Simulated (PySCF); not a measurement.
Gas-phase reaction: SiCl2F2 + H2 ⇌ SiHF + 2 Cl + HF

Computed with PySCF and rigid-rotor harmonic-oscillator thermochemistry at 1 bar. † marks an energy on the PBE0/def2-TZVP geometry and frequencies; other levels use their own. CCSD(T) freezes the core. 6-31G* has spherical d functions here. Open shells (unrestricted): Cl (multiplicity 2, electronic degeneracy 6); the rest are closed-shell singlets. Spin-orbit splitting is ignored; it lowers the true energy and changes the entropy of Cl. SiHF: computed as isolated molecules; such fragments, hydroxides, amides, oligomers or adducts are transient or little studied in the gas. CCSD(T) isn't extrapolated to the basis-set limit; its ΔH°(298 K) is 851.5 kJ in def2-SVP and 919.3 kJ in def2-TZVPP. The harmonic model lacks anharmonicity and excited electronic states, which grow with temperature; levels with a mode under 35 cm⁻¹ are left out.

ΔH° and ΔS° at 298 K: BLYP/def2-TZVP† 884 kJ, 296 J/K; CCSD(T)/def2-SVP† 851 kJ, 296 J/K; CCSD(T)/def2-TZVPP† 919 kJ, 296 J/K; HF/6-31G* 773 kJ, 299 J/K.

**Question.** With the heat capacities included, give log10 K (1 bar) at 500, 800, 1000, 1600, 2000 K from BLYP/def2-TZVP†, CCSD(T)/def2-SVP†, CCSD(T)/def2-TZVPP†, HF/6-31G*.

**Answer.** 
```csv
T (K),BLYP/def2-TZVP†,CCSD(T)/def2-SVP†,CCSD(T)/def2-TZVPP†,HF/6-31G*
500,-76.9,-73.5,-80.6,-65.2
800,-42.4,-40.3,-44.7,-35.0
1000,-30.9,-29.2,-32.8,-25.0
1600,-13.8,-12.7,-14.9,-10.0
2000,-8.1,-7.3,-9.0,-5.1
```
